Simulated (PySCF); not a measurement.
Gas-phase reaction: SiCl + 2 ClF → SiCl₃F + F

Computed with PySCF and rigid-rotor harmonic-oscillator thermochemistry at 1 bar. † marks an energy on the PBE0/def2-TZVP geometry and frequencies; other levels use their own. Open shells (unrestricted): SiCl (multiplicity 2), F (multiplicity 2); the rest are closed-shell singlets. Spin-orbit splitting is ignored; it lowers the true energy and changes the entropy of SiCl, F.

ωB97M-V/def2-TZVP† gives ΔH°(298 K) = -846 kJ.

What do PBE/def2-SVP, PBE0/def2-TZVP, HF/def2-TZVP† give?

PBE/def2-SVP: -773 kJ; PBE0/def2-TZVP: -838 kJ; HF/def2-TZVP†: -968 kJ. For scale, ΔH°(298 K) is -846 kJ at this level, -854 kJ at ωB97X-V/def2-TZVP†, and runs from -968 to -621 kJ over the 20 levels computed.
